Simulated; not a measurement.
The scaffold vinyl-X carries different groups X. All species are isolated molecules in the gas phase. One relaxed conformer stands for each flexible species; it need not be the lowest. Strings in code marks are SMILES.

Quantity: vertical ionisation energy (energy after one electron is removed minus that of the parent at the parent's geometry), in eV. The restricted reference of `C=CC=O` is unstable towards unrestricted orbitals.

A: `C=C[SiH3]`
B: `C=CC`
C: `C=CN`
D: `C=CBr`
E: `C=CC=O` (C–C–C–O torsion 180°)

Question: Rank these by vertical ionisation energy (energy after one electron is removed minus that of the parent at the parent's geometry) (lowest first), as frozen-core CCSD(T)/def2-TZVPP // B3LYP-D3(BJ)/def2-TZVP gives it.

Answer: C (8.47 eV), D (9.91 eV), B (9.99 eV), E (10.10 eV), A (10.47 eV)
